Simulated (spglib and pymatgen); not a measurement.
**Fe₂NiO₄ in Fd-3m**

```cif
data_Fe16Ni8O32
_chemical_formula_sum 'Fe16 Ni8 O32'
_space_group_name_H-M_alt 'Fd-3m :1'
_space_group_IT_number 227
_space_group_name_Hall 'F 4d 2 3 -1d'
_cell_length_a 8.48002
_cell_length_b 8.48002
_cell_length_c 8.48002
_cell_angle_alpha 90.000
_cell_angle_beta 90.000
_cell_angle_gamma 90.000
loop_
_atom_site_label
_atom_site_type_symbol
_atom_site_symmetry_multiplicity
_atom_site_Wyckoff_symbol
_atom_site_fract_x
_atom_site_fract_y
_atom_site_fract_z
_atom_site_occupancy
Fe1 Fe 16 d 0.62500 0.62500 0.62500 1
Ni1 Ni 8 a 0.00000 0.00000 0.00000 1
O1 O 32 e 0.38409 0.38409 0.38409 1
```

How many optical modes are there at Γ, of which symmetry, and which show in IR and Raman spectra?

Point group m-3m, 14 atoms in the primitive cell, 42 modes. Γ = A1g + Eg + T1g + 3T2g + 2A2u + 2Eu + 5T1u + 2T2u. Acoustic: T1u. IR active: 4T1u. Raman active: A1g + Eg + 3T2g. Silent: T1g + 2A2u + 2Eu + 2T2u. (Labels as in phonopy's character tables, standard setting.)

Which tensor components does the point group allow?


```
Quantity                                                                               Result
------------------------  -------------------------------------------------------------------
Point group                                                                              m-3m
Centre of inversion                                                                       yes
Chiral (Sohncke) group                                                                     no
Spontaneous polarisation                                                            forbidden
Dielectric tensor                                       1 independent; non-zero ε11, ε22, ε33
Piezoelectric tensor                                                                 all zero
Elastic tensor            3 independent; non-zero C11, C12, C13, C22, C23, C33, C44, C55, C66
```

(Cartesian frame: a along x, b in the xy plane; Voigt indices.)

The structure is the DFT-relaxed one (GGA, GGA+U or r2SCAN) of Materials Project entry mp-22684. By spglib and pymatgen, symprec 0.01 Å.
